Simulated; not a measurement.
Input (B3LYP-D3(BJ)/def2-TZVP):

Input for the program:
```yaml
crystal:
  periodic: [false, false, false]
  atoms:
    - {symbol: Si, position_ang: [-1.05367290, -0.06872710, -0.04228818]}
    - {symbol: Si, position_ang: [1.10835650, 0.04883489, -0.02416688]}
    - {symbol: H, position_ang: [-1.93071644, 1.09382849, -0.08357164]}
    - {symbol: H, position_ang: [-1.88368147, -1.22829688, 0.07181678]}
    - {symbol: H, position_ang: [1.92449812, -1.14755650, 0.12143567]}
    - {symbol: H, position_ang: [1.88475523, 1.25551405, -0.02803528]}
basis:
  gaussian:
    orbitals: def2-TZVP
hamiltonian:
  xc: b3lyp
  dispersion: d3bj
total_charge: -1
magnetization: {spin_polarized: true, initial_magnetization: 1}
relax: {f_tol: 0.002, max_steps: 150}
```

End of the output:

```
relax step  33: F+E_penalty+E_count = -15821.54836633 eV  Δ(F+E_penalty+E_count) = -1.232e-4 eV  max|allowed force component| = 1.811e-3 eV/Å  Δτ_max = 0.0057 Å  (25 SCF iters, accepted)
integrals: 0.02 GiB planned
698 factors; their error is unknown
mean field: 0.34 GiB planned
mean field -15821.31612372 eV, -581.4226434736 hartree, gradient 2.6e-5 eV, S^2 0.761307; 1 other end points of the search recorded, 0 dependent functions left out
the calculation of the forces begins
reference -15821.31636625 eV, -581.4226523863 hartree; 17, 16 occupied and 81, 82 virtual orbitals, 698 factors
Total energy: -15821.54860886 eV, -581.4311871448 hartree
Atom 0 at    -1.083553    -0.429411     0.059932 Å, force     0.001143     0.001811     0.000008 eV/Å
Atom 1 at     1.099866     0.413552    -0.058189 Å, force    -0.001201    -0.001463     0.000173 eV/Å
Atom 2 at    -1.797771     0.129030    -1.161388 Å, force     0.000356    -0.000581     0.000777 eV/Å
Atom 3 at    -1.772842     0.392100     1.138515 Å, force    -0.000544    -0.000235    -0.000454 eV/Å
Atom 4 at     1.793099    -0.412099    -1.130995 Å, force     0.000308     0.000437    -0.000300 eV/Å
Atom 5 at     1.810740    -0.139574     1.167315 Å, force    -0.000063     0.000030    -0.000204 eV/Å
Dipole moment:    -0.000033    -0.000018    -0.000293 e Å
```
